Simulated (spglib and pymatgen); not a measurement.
# Eu(In2Ag)4 in I4/mmm

Space group I4/mmm (No. 139); a = 10.637 Å, b = 10.637 Å, c = 6.217 Å, α = 90.00°, β = 90.00°, γ = 90.00°

```
atom  site  symmetry       x       y       z
----  ----  --------  ------  ------  ------
Eu      2a     4/mmm  0.0000  0.0000  0.0000
In      8i      m2m.  0.0000  0.3470  0.0000
In      8j      m2m.  0.0000  0.2122  0.5000
Ag      8f     ..2/m  0.2500  0.2500  0.2500
```

How many optical modes are there at Γ, of which symmetry, and which show in IR and Raman spectra?

Point group 4/mmm, 13 atoms in the primitive cell, 39 modes. Γ = 2A1g + 2A2g + 2B1g + 2B2g + 2Eg + A1u + 5A2u + 2B1u + 3B2u + 8Eu. Acoustic: A2u + Eu. IR active: 4A2u + 7Eu. Raman active: 2A1g + 2B1g + 2B2g + 2Eg. Silent: 2A2g + A1u + 2B1u + 3B2u. (Labels as in phonopy's character tables, standard setting.)

The structure is the DFT-relaxed one (GGA, GGA+U or r2SCAN) of Materials Project entry mp-1103870. Analysis: spglib and pymatgen, 0.01 Å.
